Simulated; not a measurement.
Input file for the program: R-CCSD(T)/aug-cc-pV(Q+d)Z on SiF+, 2S+1 = 1, a spin state set in the input, which need not be the lowest, a point of a bond scan (R = 1.543 Å). Charge +1. Files ending in .json are basis or fitting sets from the Basis Set Exchange.

Input for the program:
```yaml
crystal:
  periodic: [false, false, false]
  atoms:
    - {symbol: F, position_ang: [0.00000000, 0.00000000, 0.00000000]}
    - {symbol: Si, position_ang: [0.00000000, 0.00000000, 1.54250100]}
basis:
  gaussian:
    orbitals: aug-cc-pV_Q+d_Z.json
    pivot_positions_ang: [[0.00000000, 0.00000000, 0.00000000], [0.00000000, 0.00000000, 1.54250100]]
total_charge: 1
magnetization: {spin_polarized: false}
correlation: {method: ccsd_t, electrons: outside_noble_gas}
output: {orbitals: {seedname: ./end}}
```

Output:

```
WARN dft: RAYON_NUM_THREADS=2 ignored (pool sized by the plan → 2); use --threads N
Functional definition: HF
integrals: 0.50 GiB planned
1204 factors; integrals over basis functions are off by at most 2.6e-4 eV
mean field: 0.51 GiB planned
mean field evaluation 1: about -10554.4972 eV, gradient 7.5e1 eV
mean field evaluation 2: about -10554.4973 eV, gradient 7.5e1 eV
mean field evaluation 4: about -10562.6909 eV, gradient 3.7e0 eV
mean field evaluation 8: about -10562.7400 eV, gradient 3.6e-4 eV
mean field evaluation 16: about -10562.7396 eV, gradient 2.3e-1 eV
mean field -10562.74000718 eV, -388.1735355817 hartree, gradient 1.6e-6 eV, S^2 0.000000; 0 other end points of the search recorded, 0 dependent functions left out
6 core orbitals not correlated
reference -10562.74000718 eV, -388.1735355817 hartree; 5, 5 occupied and 158, 158 virtual orbitals, 1204 factors
second order -9.59618378 eV of doubles, -0.00000000 eV of singles
coupled cluster: 1.02 GiB planned
cycle   1  -9.43959019 eV  change    1.6e-1 eV  update   8.5e-2
cycle   2  -9.70103893 eV  change   -2.6e-1 eV  update   3.2e-2
cycle   3  -9.79475142 eV  change   -9.4e-2 eV  update   1.8e-2
cycle   4  -9.77825430 eV  change    1.6e-2 eV  update   2.9e-3
cycle   5  -9.77637608 eV  change    1.9e-3 eV  update   1.2e-3
cycle   6  -9.77736185 eV  change   -9.9e-4 eV  update   3.7e-4
cycle   7  -9.77725396 eV  change    1.1e-4 eV  update   1.5e-4
cycle   8  -9.77718297 eV  change    7.1e-5 eV  update   4.2e-5
cycle   9  -9.77719481 eV  change   -1.2e-5 eV  update   1.5e-5
cycle  10  -9.77719900 eV  change   -4.2e-6 eV  update   4.5e-6
perturbative correction -0.34153586 eV, -0.0125512115 hartree
Total energy: -10572.85874205 eV, -388.5453922293 hartree
```

The calculation finished and met its thresholds.

Cost: very roughly 23 core-seconds.
